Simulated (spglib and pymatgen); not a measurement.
V2NiS4 structure problem

```
V2NiS4
1.0
    6.07034    -1.61629     0.00000
    6.07034     1.61629     0.00000
   -2.56208     0.00000     5.25251
V Ni S
2 1 4
Cartesian
  2.33895   0.00000   1.63117
  7.23966   0.00000   3.62134
  0.00000   0.00000   0.00000
  9.41072   0.00000   2.90091
  0.16789   0.00000   2.35160
  5.22438   0.00000   5.15513
  4.35423   0.00000   0.09738
```

### Question
Compute the reciprocal basis b1, b2, b3 (a_i·b_j = 2π δ_ij).

### Answer
rows in 1/Å:
```
 0.5175  -1.9437   0.2524
 0.5175   1.9437   0.2524
 0.0000   0.0000   1.1962
```

Zone volume 2.407 Å⁻³.

### Question
How many irreducible k-points remain of a Γ-centred 12×12×6 mesh, with time reversal?

### Answer
242 of 864.

Coordinates from mp-4909 of the Materials Project (computed, not measured). By spglib and pymatgen, symprec 0.01 Å.
